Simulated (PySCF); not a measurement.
Gas-phase reaction: SnCl2 + H2 = SnHCl + HCl

Computed with PySCF and rigid-rotor harmonic-oscillator thermochemistry at 1 bar. † marks an energy on the PBE0/def2-TZVP geometry and frequencies. MP2 freezes the core. All species are closed-shell singlets. B3LYP is the form with VWN-RPA correlation. Sn: scalar-relativistic def2 core potential, no spin-orbit coupling. SnHCl: computed as isolated molecules; such fragments, hydroxides, amides, oligomers or adducts are transient or little studied in the gas. MP2 isn't extrapolated to the basis-set limit; its ΔH°(298 K) is 129.1 kJ in def2-SVP and 143.4 kJ in def2-TZVPP. The harmonic model lacks anharmonicity and excited electronic states, which grow with temperature; levels with a mode under 35 cm⁻¹ are left out. Soft modes under 120 cm⁻¹ make the harmonic entropy rough for SnCl2.

| level | ΔE electronic, kJ | ΔH°(298 K), kJ | ΔS°(298 K), J/K | ΔG°(1600 K), kJ |
|---|---|---|---|---|
| B3LYP/def2-TZVP† | 139 | 139 | 24 | 109 |
| M06-2X/def2-TZVP† | 151 | 151 | 24 | 121 |
| MP2/def2-TZVPP† | 143 | 143 | 24 | 113 |
| PBE0/def2-QZVP† | 134 | 134 | 24 | 104 |
| ωB97M-V/def2-TZVP† | 137 | 137 | 24 | 107 |
| ωB97X-V/def2-TZVP† | 137 | 137 | 24 | 107 |
ΔH° is lowest at PBE0/def2-QZVP† and highest at M06-2X/def2-TZVP†. No reference value is set beside these.
